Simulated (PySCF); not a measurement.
Isomers of C2H3NO. Gas-phase values, no solvent. One relaxed conformer stands for each flexible species; it need not be the lowest. Strings in code marks are SMILES.

These are PBE-D3(BJ)/def2-TZVP // B3LYP-D3(BJ)/def2-TZVP in PySCF values and carry that method's errors. 

```json
[
 {"species": "`N(/[H])=C1\\CO1`", "HOMO–LUMO gap (eV)": "5.99", "HOMO (eV)": "-6.66"},
 {"species": "`[H]/N=C/C=O` (N–C–C–O torsion 180°)", "HOMO–LUMO gap (eV)": "2.68", "HOMO (eV)": "-6.22"},
 {"species": "`NC#CO`", "HOMO–LUMO gap (eV)": "4.66", "HOMO (eV)": "-4.84"},
 {"species": "`N=C=CO`", "HOMO–LUMO gap (eV)": "2.94", "HOMO (eV)": "-4.91"},
 {"species": "`C(OC)#N`", "HOMO–LUMO gap (eV)": "6.49", "HOMO (eV)": "-7.10"},
 {"species": "`NC=C=O`", "HOMO–LUMO gap (eV)": "3.31", "HOMO (eV)": "-5.55"},
 {"species": "`C(=O)N=C` (C–N–C–O torsion 67°)", "HOMO–LUMO gap (eV)": "3.47", "HOMO (eV)": "-6.17"}
]
```
